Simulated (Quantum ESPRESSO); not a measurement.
# Si/AlP(110) interfaces: a series in the in-plane cubic lattice constant, part 4 of 10

Aim: how the results for Si/AlP(110) interfaces change with the in-plane cubic lattice constant.

Quantum ESPRESSO 7.5; plane-wave DFT, PBE, GBRV ultrasoft pseudopotentials.

So far. Step 5 (Variable-cell relaxation, 5.43 Å):  The last row is no step: it is a fresh SCF in the final cell with a new plane-wave basis, +0 meV from the row before.

## (6) Self-consistent run, 5.43 Å

File m0.bulk.in:

```
&control
  prefix = 'm0.bulk'
  outdir = './out'
  pseudo_dir = './pseudo'
  calculation = 'scf'
  tprnfor = .true.
/
&system
  ibrav = 0
  nat = 4
  ntyp = 2
  ecutwfc = 40
  ecutrho = 200
  occupations = 'smearing'
  smearing = 'fd'
  degauss = 0.002
  nbnd = 12
/
&electrons
  conv_thr = 1e-09
  mixing_beta = 0.4
  electron_maxstep = 120
/
ATOMIC_SPECIES
  Al  26.9815  al_pbe_v1.uspp.F.UPF
  P   30.9738  p_pbe_v1.5.uspp.F.UPF
CELL_PARAMETERS angstrom
  5.43000000000000 0.00000000000000 0.00000000000000
  0.00000000000000 3.83958982200000 0.00000000000000
  0.00000000000000 0.00000000000000 3.93548690400000
ATOMIC_POSITIONS crystal
  Al  -0.001894485600 0.000000000000 0.000000000000
  P   0.251894485600 0.500000000000 0.000000000000
  Al  0.498105519700 0.500000000000 0.500000000000
  P   0.751894480300 0.000000000000 0.500000000000
K_POINTS automatic
  6 8 8 0 0 0
```

Launch:

```bash
$ OMP_NUM_THREADS=1 mpirun -n 4 pw.x -nk 4 -in m0.bulk.in > m0.bulk.out
```

What it wrote:

```text
[banner, memory and clock lines left out]
Program PWSCF v.7.5 starts
[citation notice left out]

[...]
Message from routine setup:
[...]
bravais-lattice index     =            0
     lattice parameter (alat)  =      10.2612  a.u.
     unit-cell volume          =     553.7066 (a.u.)^3
     number of atoms/cell      =            4
     number of atomic types    =            2
     number of electrons       =        16.00
     number of Kohn-Sham states=           12
     kinetic-energy cutoff     =      40.0000  Ry
     charge density cutoff     =     200.0000  Ry
     scf convergence threshold =      1.0E-09
     mixing beta               =       0.4000
     number of iterations used =            8  plain     mixing
     Exchange-correlation=  SLA  PW   PBX  PBC
                           (   1   4   3   4   0   0   0)

[...]
PseudoPot. # 1 for Al read from file:
     ./pseudo/al_pbe_v1.uspp.F.UPF
     Pseudo is Ultrasoft + core correction, Zval =  3.0
     Generated by new atomic code, or converted to UPF format
     Using radial grid of  893 points,  3 beta functions with:
                l(1) =   0
                l(2) =   1
                l(3) =   2
     Q(r) pseudized with  8 coefficients,  rinner =    0.900   0.900   0.900
                                                       0.900   0.900

     PseudoPot. # 2 for P  read from file:
     ./pseudo/p_pbe_v1.5.uspp.F.UPF
     Pseudo is Ultrasoft + core correction, Zval =  5.0
     Generated by new atomic code, or converted to UPF format
     Using radial grid of  903 points,  6 beta functions with:
                l(1) =   0
                l(2) =   0
                l(3) =   1
                l(4) =   1
                l(5) =   2
                l(6) =   2
     Q(r) pseudized with  8 coefficients,  rinner =    1.300   1.300   1.300
                                                       1.300   1.300

     atomic species   valence    mass     pseudopotential
     Al                3.00    26.98150     Al( 1.00)
     P                 5.00    30.97380     P ( 1.00)

      4 Sym. Ops. (no inversion) found

[...]
number of k points=   100  Fermi-Dirac smearing, width (Ry)=  0.0020

     Number of k-points >= 100: set verbosity='high' to print them.

     Dense  grid:    26479 G-vectors     FFT dimensions: (  48,  36,  36)

     Smooth grid:    18941 G-vectors     FFT dimensions: (  45,  30,  30)

     Initial potential from superposition of free atoms

     starting charge      15.9947, renormalised to      16.0000
     Starting wfcs are   16 randomized atomic wfcs

     per-process dynamical memory:    33.4 Mb

     Self-consistent Calculation

     iteration #  1     ecut=    40.00 Ry     beta= 0.40
     Davidson diagonalization with overlap
     ethr =  1.00E-02,  avg # of iterations =  3.4

     total energy              =     -44.61767099 Ry
     estimated scf accuracy    <       0.18306253 Ry

     iteration #  2     ecut=    40.00 Ry     beta= 0.40
[...]
total energy              =     -44.63191927 Ry
     estimated scf accuracy    <       0.02710083 Ry

     iteration #  3     ecut=    40.00 Ry     beta= 0.40
[...]
total energy              =     -44.63404992 Ry
     estimated scf accuracy    <       0.00428126 Ry

     iteration #  4     ecut=    40.00 Ry     beta= 0.40
[...]
total energy              =     -44.63432598 Ry
     estimated scf accuracy    <       0.00002504 Ry

     iteration #  5     ecut=    40.00 Ry     beta= 0.40
[...]
total energy              =     -44.63439771 Ry
     estimated scf accuracy    <       0.00000660 Ry

     iteration #  6     ecut=    40.00 Ry     beta= 0.40
[...]
total energy              =     -44.63439870 Ry
     estimated scf accuracy    <       0.00000081 Ry

     iteration #  7     ecut=    40.00 Ry     beta= 0.40
[...]
total energy              =     -44.63439896 Ry
     estimated scf accuracy    <       0.00000027 Ry

     iteration #  8     ecut=    40.00 Ry     beta= 0.40
[...]
total energy              =     -44.63439900 Ry
     estimated scf accuracy    <          8.9E-09 Ry

     iteration #  9     ecut=    40.00 Ry     beta= 0.40
[...]
total energy              =     -44.63439901 Ry
     estimated scf accuracy    <          2.1E-09 Ry

     iteration # 10     ecut=    40.00 Ry     beta= 0.40
[...]
End of self-consistent calculation

     Number of k-points >= 100: set verbosity='high' to print the bands.

     the Fermi energy is     5.7464 ev

!    total energy              =     -44.63439902 Ry
     estimated scf accuracy    <          3.4E-10 Ry
     smearing contrib. (-TS)   =      -0.00000000 Ry
     internal energy E=F+TS    =     -44.63439902 Ry

     The total energy is F=E-TS. E is the sum of the following terms:
     one-electron contribution =       6.90125915 Ry
     hartree contribution      =       3.73152954 Ry
     xc contribution           =     -20.48018142 Ry
     ewald contribution        =     -34.78700628 Ry

     convergence has been achieved in  10 iterations

     Forces acting on atoms (cartesian axes, Ry/au):

     atom    1 type  1   force =     0.00000058    0.00000000    0.00000000
     atom    2 type  2   force =    -0.00000048    0.00000000    0.00000000
     atom    3 type  1   force =     0.00000039    0.00000000    0.00000000
     atom    4 type  2   force =    -0.00000049    0.00000000    0.00000000

     Total force =     0.000001     Total SCF correction =     0.000005
     SCF correction compared to forces is large: reduce conv_thr to get better values

[...]
```

It took 12 s on 4 MPI ranks of Arm Neoverse V2, shared host; peak memory 0.34 GiB; 47 s of CPU time.

Read from the output:

* free energy: -607.2819 eV
* Fermi energy: 5.746 eV
* valence top, on the run's zero: 5.020 eV
* conduction bottom, on the run's zero: 6.457 eV
* gap by band count: 1.437 eV

## (7) Electrostatic potential, 5.43 Å

File m0.bulk.pot.in:

```
&inputpp
  prefix = 'm0.bulk'
  outdir = './out'
  filplot = 'm0.bulk.pot.dat'
  plot_num = 11
/
```

Launch:

```bash
$ OMP_NUM_THREADS=1 mpirun -n 4 pp.x -in m0.bulk.pot.in > m0.bulk.pot.out
```

What it wrote:

```text
[banner, memory and clock lines left out]
Program POST-PROC v.7.5 starts

          URL

     ./out/m0.bulk.save/

     IMPORTANT: XC functional enforced from input :
     Exchange-correlation= PBE
                           (   1   4   3   4   0   0   0)
     Any further DFT definition will be discarded
     Please, verify this is what you really want

     Calling punch_plot, plot_num =  11
     Writing data to file  m0.bulk.pot.dat
     Message from routine chdens:
     namelist plot not found or invalid, exiting
```

It took 0.73 s on 4 MPI ranks; peak memory 0.09 GiB; 2.6 s of CPU time.

Electrostatic potential energy of an electron; zero at the highest filled level of the SCF mesh. The potential energy, planar mean by z:

```tsv
z (Å)	potential energy, planar mean (eV)
0.00	-8.82
0.11	-8.49
0.22	-7.56
0.44	-4.52
0.55	-2.84
0.66	-1.39
0.77	-0.331
0.87	0.292
1.09	0.292
1.20	-0.331
1.31	-1.39
1.42	-2.84
1.53	-4.52
1.75	-7.56
1.86	-8.49
1.97	-8.82
2.08	-8.49
2.30	-6.17
2.41	-4.52
2.51	-2.84
2.62	-1.39
2.73	-0.331
2.95	0.491
3.06	0.292
3.17	-0.331
3.28	-1.39
3.39	-2.84
3.61	-6.17
3.72	-7.56
3.83	-8.49
```

(Continued in part 5 of 10.)

[Logs are printed without paths, hosts, clocks, repeated set-up lines and the standing remarks that a program may print on its own settings, such as how far it seeks lower states.]

[Hosts, paths, dates, database ids (printed as entryN), source tags and the programs' standing remarks are cut or masked in the printed files.]

[Maps of the electrostatic potential energy from the unnamed code leave out the sawtooth potential of an applied field or a dipole correction, so their vacuum need not be flat; planar profiles and work functions include it.]
